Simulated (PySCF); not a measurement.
Gas-phase reaction: TeO₂ + 3 F₂ = TeF₆ + 2 O

Computed with PySCF and rigid-rotor harmonic-oscillator thermochemistry at 1 bar. † marks an energy on the PBE0/def2-TZVP geometry and frequencies; other levels use their own. MP2 and CCSD(T) freeze the core. Open shells (unrestricted): O (multiplicity 3); the rest are closed-shell singlets. Spin-orbit splitting is ignored; it lowers the true energy and changes the entropy of O. B3LYP is the form with VWN-RPA correlation. Te: scalar-relativistic def2 core potential, no spin-orbit coupling. MP2 isn't extrapolated to the basis-set limit. CCSD(T) isn't extrapolated to the basis-set limit. Warning, large T1 diagnostic: TeO₂ (CCSD(T)/def2-SVP†).

| level | ΔH°(298 K), kJ |
|---|---|
| B3LYP/def2-TZVP† | ? |
| BLYP/def2-TZVP† | ? |
| CCSD(T)/def2-SVP† | ? |
| HF/def2-TZVP† | -1442 |
| MP2/def2-TZVPP† | -802 |
| PBE/def2-SVP | -589 |
| PBE/def2-TZVP† | ? |
| PBE0/def2-SVP† | -753 |
| r2SCAN/def2-TZVP† | -833 |

Problem. What belongs in the gaps?

Solution. 
- B3LYP/def2-TZVP†, ΔH°(298 K), kJ: -775
- BLYP/def2-TZVP†, ΔH°(298 K), kJ: -621
- CCSD(T)/def2-SVP†, ΔH°(298 K), kJ: -779
- PBE/def2-TZVP†, ΔH°(298 K), kJ: -644
